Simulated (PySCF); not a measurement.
Gas-phase reaction: InH + Br2 ⇌ InBr + HBr

Energies from PySCF, thermal terms from the rigid-rotor harmonic-oscillator model, ideal gas at 1 bar. † marks an energy on the PBE0/def2-TZVP geometry and frequencies; other levels use their own. CCSD(T) freezes the core. All species are closed-shell singlets. B3LYP is the form with VWN-RPA correlation. In: scalar-relativistic def2 core potential, no spin-orbit coupling. Br: all electrons, no relativistic terms. InH: computed as isolated molecules; such fragments, hydroxides, amides, oligomers or adducts are transient or little studied in the gas. CCSD(T) isn't extrapolated to the basis-set limit.

B3LYP/def2-TZVP† gives ΔH°(298 K) = -303 kJ.

Task: What do CCSD(T)/def2-TZVPP†, HF/def2-TZVP†, PBE/def2-SVP give?

Result: CCSD(T)/def2-TZVPP†: -314 kJ; HF/def2-TZVP†: -321 kJ; PBE/def2-SVP: -302 kJ. For scale, ΔH°(298 K) is -303 kJ at this level, -305 kJ at ωB97M-V/def2-TZVP†, and runs from -337 to -255 kJ over the 18 levels computed.
